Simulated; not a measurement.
Output of an unnamed-code run (abridged):

```
WARN the atoms were moved onto the symmetric positions of the space group found under crystal.symmetry.tolerance 1.0e-5 (fractional …
WARN dft: RAYON_NUM_THREADS=1 ignored (pool sized by the plan → 1); use --threads N
Pseudopotentials: kind: paw
Pseudopotential: Mg, paw, valence charge 10
Pseudopotential: I, paw, valence charge 17
Crystal: 3 atoms, lattice volume = 103.860 Å³
Basis set: ecut = 420 eV, 1997 PW (Γ), exchange–correlation on 60×60×96 points (8 copies of the dense FFT grid, shifted against one another)
Bands: 27, of which v1, the nominal top of the filled ones, is band 22 counted from 1 (21 counted from 0)
Symmetry: 6 space group operations
Space group: P3m1 (ITA 156), of the structure as read, at distance tolerance 4.7e-5 Å
k-points: 28 of 196 (time reversal used)
Initial density: superposition of atomic densities (neutral atoms: chi_scale 0, normalization atom), corrected by the library's trained network
Initial wavefunctions: pseudopotential atomic-orbital guess
Eigensolver: davidson
Functional: x = pbe(κ = 0.804, μ = 0.2195149727645171), c = pbe(β = 0.06672455060314922)
SCF iter   1: F=—  HF=-16952.781834 eV  |F-HF|=—  |Δ(HF+E_count)|=         —  Δρ=6.71e-4  dr2=2.44e-4  ethr=1.77e-3  ⟨swp⟩=8.4  Hψ=3861  notcnv=0
all-band conjugate gradients solve this SCF's bands
preconditioner: auto → Resta (q_TF=auto, 2.364 Å⁻¹)
SCF iter   2: F=—  HF=-16952.781235 eV  |F-HF|=—  |Δ(HF+E_count)|=   5.99e-4  Δρ=4.92e-4  dr2=4.64e-4  ethr=5.55e-7  ⟨swp⟩=3.1  Hψ=1944  notcnv=0  defer=28
SCF iter   3: F=—  HF=-16952.781201 eV  |F-HF|=—  |Δ(HF+E_count)|=   3.46e-5  Δρ=2.70e-4  dr2=1.01e-4  ethr=5.55e-7  ⟨swp⟩=2.3  Hψ=1164  notcnv=0  defer=28
SCF iter   4: F=—  HF=-16952.781258 eV  |F-HF|=—  |Δ(HF+E_count)|=   5.69e-5  Δρ=7.78e-5  dr2=1.00e-5  ethr=2.29e-7  ⟨swp⟩=3.0  Hψ=1571  notcnv=0  defer=28
SCF iter   5: F=—  HF=-16952.781262 eV  |F-HF|=—  |Δ(HF+E_count)|=   4.25e-6  Δρ=3.84e-5  dr2=3.38e-6  ethr=2.27e-8  ⟨swp⟩=3.0  Hψ=1403  notcnv=0  defer=28
SCF iter   6: F=—  HF=-16952.781262 eV  |F-HF|=—  |Δ(HF+E_count)|=   4.12e-7  Δρ=1.03e-5  dr2=2.15e-7  ethr=7.68e-9  ⟨swp⟩=3.0  Hψ=1341  notcnv=0  defer=28
SCF iter   7: F=-16952.781262 eV  HF=-16952.781262 eV  |F-HF|=7.10e-9  |Δ(HF+E_count)|=   3.81e-8  Δρ=2.56e-6  dr2=1.46e-8  ethr=2.27e-10  ⟨swp⟩=9.9  Hψ=3369  notcnv=0
SCF 1 converged in 7 iterations: F = -16952.781262 eV  dr2 = 1.46e-8
SCF converged after 7 iterations
Free energy (F): -16952.781262 eV
Harris-Foulkes:  -16952.781262 eV  (|F-HF|=7.10e-9)
Internal energy: -16952.781262 eV  (E = F + TS)
E sigma→0 (E₀):  -16952.781262 eV
Fermi energy:    6.528120 eV
--- Per-component energies (eV) ---
  E_band       = -1130.130810
  E_kinetic    = 453.808258
  E_local      = -5859.046892  (includes V_loc(G=0)·N_el)
  E_nonlocal   = -85.655332
  E_hartree    = 2759.624704
  E_xc         = -285.180046
  E_vxc        = -294.706794  (∫ρ·V_xc dr)
  E_paw        = -9926.292824  (= ΣΔE_a)
  E_vpaw       = -863.774155  (= ΣTr[D̂ρ^β])
  E_aug_tail   = -0.000007  (compensation charges beyond the density's cutoff)
  E_ewald      = -4010.039123
  E_smearing   = -0.000000  (= −TS)
  E_closure    = 0.000000  (closes the sum)
  Σ components = -16952.781262   (vs F -16952.781262, Δ=0.00e0)
--- Forces (eV/Å), atoms counted from 1 ---
  atom   1  Mg    -0.00000000     0.00000000    -0.27364373
  atom   2  I      0.00000000    -0.00000000     0.13021556
  atom   3  I      0.00000000     0.00000000     0.14342185
  max |Σ_I F_I| component: 6.33e-6 eV/Å
--- Stress (GPa, compression-positive) ---
        0.822734       0.000000      -0.000000
       -0.000000       0.822734      -0.000000
       -0.000000      -0.000000       1.067071
  P = ⅓ Tr σ = 0.9042 GPa (9.042 kbar)
  The stress holds the Pulay correction. Without it, at fixed plane waves, as pw.x and ABINIT print it: P = 0.8909 GPa
--- Band table (eV; the first three rows and the last of 28) ---
  k-point 0: bands = ["-70.4872", "-38.9743", "-38.9743", "-38.9564", "-38.9564", "-38.9488", "-38.7647", "-38.7647", "-38.7571", "-38.7571", "-38.7533", "-37.2403", "-37.2398", "-37.2398", "-7.2858", "-6.5523", "1.2828", "4.2631", "4.2631", [...]
  k-point 1: bands = ["-70.4872", "-38.9743", "-38.9743", "-38.9564", "-38.9564", "-38.9488", "-38.7647", "-38.7647", "-38.7571", "-38.7571", "-38.7533", "-37.2403", "-37.2398", "-37.2398", "-7.2294", "-6.6306", "1.5939", "4.1252", "4.2934", [...]
  k-point 2: bands = ["-70.4872", "-38.9743", "-38.9743", "-38.9564", "-38.9564", "-38.9488", "-38.7647", "-38.7647", "-38.7571", "-38.7571", "-38.7533", "-37.2403", "-37.2398", "-37.2398", "-7.1542", "-6.7272", "2.0911", "3.3682", "4.3298", [...]
  k-point 27: bands = ["-70.4872", "-38.9739", "-38.9736", "-38.9567", "-38.9566", "-38.9484", "-38.7644", "-38.7641", "-38.7573", "-38.7572", "-38.7529", "-37.2408", "-37.2404", "-37.2398", "-6.5468", "-6.3069", "1.5000", "1.9817", "2.2839", [...]
```

The structure:

```xyz
3
Lattice="2.0854 -3.6120 0.0000 2.0854 3.6120 0.0000 0.0000 0.0000 6.8943" Properties=species:S:1:pos:R:3 pbc="T T T"
Mg     0.0000     0.0000     0.0500
I      2.0854     1.2040     1.6684
I      2.0854    -1.2040     5.2259
```

Write an input that gives this output.

Other spellings and defaults could give the same log, and not every line can be read from it. The input that was run (DFT, PBE, plane waves, default PAW files):

Input for the unnamed code:
```yaml
# MgI2
crystal:
  lattice:
    - [2.085375, -3.611975, 0.000000]
    - [2.085375, 3.611975, 0.000000]
    - [0.000000, 0.000000, 6.894300]
  atoms:
    - { symbol: Mg, position: [0.000000, 0.000000, 0.007252] }
    - { symbol: I, position: [0.333333, 0.666667, 0.242000] }
    - { symbol: I, position: [0.666667, 0.333333, 0.758000] }
basis:
  ecutwfc: 420.0 eV
kpoints:
  mp_grid: { grid: [7, 7, 4] }
hamiltonian:
  xc: pbe
  pseudopotentials: { kind: paw }
scf:
  occupations: { method: fermi_dirac, width: 0.01 eV }
output:
  forces: true
  eigenvalues: true
  stress: true
```

The starting cell has typed, rounded lattice constants, without a prior relaxation at this level. Its lattice was rescaled by up to half a per cent. One atom was moved a little off its site on purpose. Spin-orbit coupling is off. The unnamed code's pressure includes its estimate of the finite-basis (Pulay) stress.

The unnamed code is a quantum-chemistry and plane-wave program.
